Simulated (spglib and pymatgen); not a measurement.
Na$_{3}$RhF$_{6}$: one structure

```cif
data_F24Na12Rh4
_chemical_formula_sum 'Na12 Rh4 F24'
_space_group_name_H-M_alt 'Fm-3m'
_space_group_IT_number 225
_space_group_name_Hall '-F 4 2 3'
_cell_length_a 8.17708
_cell_length_b 8.17708
_cell_length_c 8.17708
_cell_angle_alpha 90.000
_cell_angle_beta 90.000
_cell_angle_gamma 90.000
loop_
_atom_site_label
_atom_site_type_symbol
_atom_site_symmetry_multiplicity
_atom_site_Wyckoff_symbol
_atom_site_fract_x
_atom_site_fract_y
_atom_site_fract_z
_atom_site_occupancy
Na1 Na 8 c 0.25000 0.25000 0.25000 1
Na2 Na 4 b 0.50000 0.50000 0.50000 1
Rh1 Rh 4 a 0.00000 0.00000 0.00000 1
F1 F 24 e 0.00000 0.00000 0.24049 1
```

Task: Treat the ions as point charges Na +1, Rh +3, F -1: what are the Madelung potentials and the lattice sum per formula unit?

Result: Ewald energy -95.89 eV per Na3RhF6 (-9252 kJ/mol). Potentials: Na (8c) -9.48 V, Na (4b) -14.46 V, Rh (4a) -29.27 V, F (24e) 11.76 V (zero of potential: the cell average). This is the point-charge term alone, without repulsion, polarisation or covalency.

Coordinates from mp-1114259 of the Materials Project (computed, not measured). By spglib and pymatgen, symprec 0.01 Å.
